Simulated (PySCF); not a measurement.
Constitutional and geometric isomers with formula C2H5B. Isolated molecules, 0 K electronic values unless said otherwise. One relaxed conformer stands for each flexible species; it need not be the lowest. Strings in code marks are SMILES.

These are B3LYP-D3(BJ)/def2-TZVP (PySCF) values and carry that method's errors. All candidates: neutral, multiplicity 1. B3LYP has the VWN-RPA correlation part, as in Gaussian. 

- HOMO = -7.23 eV
- HOMO–LUMO gap = 5.72 eV
- LUMO = -1.51 eV

Identify which member has these values.
A. `BC=C`
B. `[H]/B=C/C`
C. `B1CC1`
D. `C=BC`

C, `B1CC1`. The others give `C=BC`: -5.97 eV, 5.06 eV, -0.91 eV; `BC=C`: -8.25 eV, 5.95 eV, -2.30 eV; `[H]/B=C/C`: -6.07 eV, 4.47 eV, -1.60 eV
